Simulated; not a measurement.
Bond stretch in SH, doublet.

CASSCF(7,5)/aug-cc-pVDZ.

The active space was taken from AVAS on the full valence shells. The lowest solution found at each distance is kept, so the active orbitals can change their character along the curve. Natural occupation numbers of the active orbitals:

| R / Å | occupations |
|---|---|
| 0.98 | 2.00 2.00 1.99 1.00 0.02 |
| 1.06 | 2.00 2.00 1.99 1.00 0.02 |
| 1.13 | 2.00 1.99 1.99 1.00 0.02 |
| 1.19 | 2.00 1.99 1.99 1.00 0.02 |
| 1.25 | 2.00 2.00 1.98 1.00 0.02 |
| 1.28 | 2.00 2.00 1.98 1.00 0.02 |
| 1.32 | 2.00 2.00 1.98 1.00 0.03 |
| 1.37 | 2.00 2.00 1.97 1.00 0.03 |
| 1.42 | 2.00 2.00 1.97 1.00 0.03 |
| 1.47 | 2.00 2.00 1.96 1.00 0.04 |
| 1.55 | 2.00 2.00 1.95 1.00 0.05 |
| 1.63 | 2.00 2.00 1.94 1.00 0.06 |
| 1.73 | 2.00 2.00 1.92 1.00 0.08 |
| 1.82 | 2.00 2.00 1.90 1.00 0.11 |
| 2.00 | 2.00 2.00 1.83 1.00 0.17 |
| 2.20 | 2.00 2.00 1.73 1.00 0.27 |
| 2.40 | 2.00 2.00 1.60 1.00 0.40 |
| 2.66 | 2.00 2.00 1.43 1.00 0.57 |
| 2.98 | 2.00 2.00 1.27 1.00 0.73 |
| 3.43 | 2.00 2.00 1.13 1.00 0.87 |
| 3.97 | 2.00 2.00 1.06 1.00 0.94 |
| 4.59 | 2.00 2.00 1.02 1.00 0.98 |
